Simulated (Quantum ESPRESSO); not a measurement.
Field gradients of K2NaIO from a PBE PAW density (pw.x of a modified build of Quantum ESPRESSO, JTH datasets) with the all-electron reconstruction of Petrilli and co-workers. The input of pw.x:

```
&CONTROL
  calculation = 'scf'
  prefix = 'x'
  pseudo_dir = './pseudo'
  outdir = './out'
  tprnfor = .true.
/
&SYSTEM
  ibrav = 0
  nat = 5
  ntyp = 4
  ecutwfc = 60
  ecutrho = 240
  occupations = 'fixed'
  nbnd = 24
/
&ELECTRONS
  conv_thr = 1e-11
/
ATOMIC_SPECIES
Na 22.990 Na.GGA_PBE-JTH.UPF
K 39.098 K.GGA_PBE-JTH.UPF
I 126.904 I.GGA_PBE-JTH.UPF
O 15.999 O.GGA_PBE-JTH.UPF
CELL_PARAMETERS angstrom
    4.647682667000     0.000000000000     0.000000000000
    0.000000000000     5.486086377000     0.000000000000
    0.000000000000     0.000000000000     5.486086377000
ATOMIC_POSITIONS crystal
Na     0.500000000000     0.000000000000     0.000000000000
K      0.000000000000     0.500000000000     0.000000000000
K      0.000000000000     0.000000000000     0.500000000000
I      0.500000000000     0.500000000000     0.500000000000
O      0.000000000000     0.000000000000     0.000000000000
K_POINTS automatic
4 4 4 0 0 0
```
The cell was made here from a computed Materials Project entry: one of 3 K replaced by Na, cell and atoms relaxed (PBE without dispersion, pw.x of Quantum ESPRESSO, symmetry kept). The parent is K3IO in Pm-3m; whether this form has been observed was not checked. The swapped cell is a model, not a known phase. Stability against distortions was not tested.

Vzz is the sum of three terms, each taken along its main axis: the smooth valence density, the ions (nucleus and frozen core) with the augmentation charges of all other spheres, and the all-electron minus smooth density in the atom's own sphere. The split hangs on the datasets.  Cores are frozen. Against all-electron runs on small test molecules, this scheme's |Vzz| missed by +10 % on K, −2 to +6 % on O. Na, I had no test against all-electron runs. Spin–orbit coupling is left out, a limit on I.

```csv
site,smooth valence density,ions and other spheres,own sphere,Vzz (a.u.)
Na (atom 1),-0.287,0.246,…,…
"K (atoms 2, 3)",-0.170,0.128,…,…
I (atom 4),-0.017,0.012,…,…
O (atom 5),0.044,0.029,…,…
```

### Question
Some entries are withheld; supply them.

### Answer

- Na (atom 1), own sphere: -0.422
- Na (atom 1), Vzz (a.u.): -0.464
- K (atoms 2, 3), own sphere: -0.583
- K (atoms 2, 3), Vzz (a.u.): -0.625
- I (atom 4), own sphere: -0.516
- I (atom 4), Vzz (a.u.): -0.521
- O (atom 5), own sphere: 0.234
- O (atom 5), Vzz (a.u.): 0.308
